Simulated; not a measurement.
The gradient vanishes at this geometry of [Al(Me)2Cl]+ (point group Cs).

```xyz
10

Al    -0.3665     0.6064    -0.5106
C      1.4050    -0.1510    -0.8773
H      1.7077     0.3704    -1.7925
H      1.3169    -1.2261    -1.0363
H      2.0757     0.0707    -0.0466
C     -1.0519    -0.3565     1.2680
H     -1.1800     0.5545     1.8574
H     -0.2911    -1.0544     1.6012
H     -1.9584    -0.7835     0.8326
Cl    -1.6578     1.9696    -1.2955
```
Charge +1, spin multiplicity 2.

Question: Minimum or saddle, according to PBE0/def2-TZVP, unrestricted?

Answer: Minimum. Modes (cm⁻¹): 48, 74, 76, 137, 152, 308, 459, 493, 529, 661, 685, 707, 982, 1160, 1359, 1380, 1399, 1418, 3038, 3042, 3156, 3183, 3185, 3247. At this point <S²> = 0.76.
